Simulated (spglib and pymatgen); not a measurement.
```yaml
crystal:
  lattice:
    - [-4.34792, 4.34792, 6.29232]
    - [4.34792, -4.34792, 6.29232]
    - [4.34792, 4.34792, -6.29232]
  atoms:
    - { symbol: Sr, position: [0.75000, 0.75000, 0.00000] }
    - { symbol: Sr, position: [0.25000, 0.25000, 0.00000] }
    - { symbol: Cu, position: [0.43437, 0.93437, 0.71782] }
    - { symbol: Cu, position: [0.56563, 0.06563, 0.28218] }
    - { symbol: Cu, position: [0.93437, 0.21655, 0.50000] }
    - { symbol: Cu, position: [0.06563, 0.78345, 0.50000] }
    - { symbol: Cu, position: [0.21655, 0.71655, 0.28218] }
    - { symbol: Cu, position: [0.78345, 0.28345, 0.71782] }
    - { symbol: Cu, position: [0.71655, 0.43437, 0.50000] }
    - { symbol: Cu, position: [0.28345, 0.56563, 0.50000] }
    - { symbol: Cu, position: [0.05614, 0.20274, 0.25888] }
    - { symbol: Cu, position: [0.94386, 0.79726, 0.74112] }
    - { symbol: Cu, position: [0.20274, 0.94386, 0.14660] }
    - { symbol: Cu, position: [0.79726, 0.05614, 0.85340] }
    - { symbol: Cu, position: [0.44386, 0.70274, 0.14660] }
    - { symbol: Cu, position: [0.55614, 0.29726, 0.85340] }
    - { symbol: Cu, position: [0.29726, 0.44386, 0.74112] }
    - { symbol: Cu, position: [0.70274, 0.55614, 0.25888] }
    - { symbol: Cu, position: [0.00000, 0.50000, 0.50000] }
    - { symbol: Cu, position: [0.50000, 0.00000, 0.50000] }
    - { symbol: Sn, position: [0.05932, 0.55932, 0.86888] }
    - { symbol: Sn, position: [0.94068, 0.44068, 0.13112] }
    - { symbol: Sn, position: [0.55932, 0.69044, 0.50000] }
    - { symbol: Sn, position: [0.44068, 0.30956, 0.50000] }
    - { symbol: Sn, position: [0.69044, 0.19044, 0.13112] }
    - { symbol: Sn, position: [0.30956, 0.80956, 0.86888] }
    - { symbol: Sn, position: [0.19044, 0.05932, 0.50000] }
    - { symbol: Sn, position: [0.80956, 0.94068, 0.50000] }
```

Task: Write the same structure as an XYZ file.

Result: 
```xyz
28
Lattice="-4.3479 4.3479 6.2923 4.3479 -4.3479 6.2923 4.3479 4.3479 -6.2923" Properties=species:S:1:pos:R:3 pbc="T T T"
Sr     0.0000     0.0000     9.4385
Sr     0.0000     0.0000     3.1462
Cu     5.2950     0.9471     4.0958
Cu    -0.9471     3.4009     2.1965
Cu    -0.9471     5.2950     4.0958
Cu     5.2950    -0.9471     2.1965
Cu     3.4009    -0.9471     4.0958
Cu     0.9471     5.2950     2.1965
Cu     0.9471     3.4009     4.0958
Cu     3.4009     0.9471     2.1965
Cu     1.7630     0.4882     0.0000
Cu     2.5849     3.8597     6.2923
Cu     3.8597    -2.5849     6.2923
Cu     0.4882     6.9328     0.0000
Cu     1.7630    -0.4882     6.2923
Cu     2.5849     4.8361     0.0000
Cu     3.8597     2.5849     0.0000
Cu     0.4882     1.7630     6.2923
Cu     4.3479     0.0000     0.0000
Cu     0.0000     4.3479     0.0000
Sn     5.9518     1.6039    -1.5746
Sn    -1.6039     2.7441     7.8669
Sn     2.7441     1.6039     4.7177
Sn     1.6039     2.7441     1.5746
Sn    -1.6039     2.7441     4.7177
Sn     5.9518     1.6039     1.5746
Sn     1.6039     2.7441    -1.5746
Sn     2.7441     1.6039     7.8669
```

Structure: Materials Project mp-1192662, relaxed with DFT. (spglib and pymatgen; tolerance 0.01 Å.)
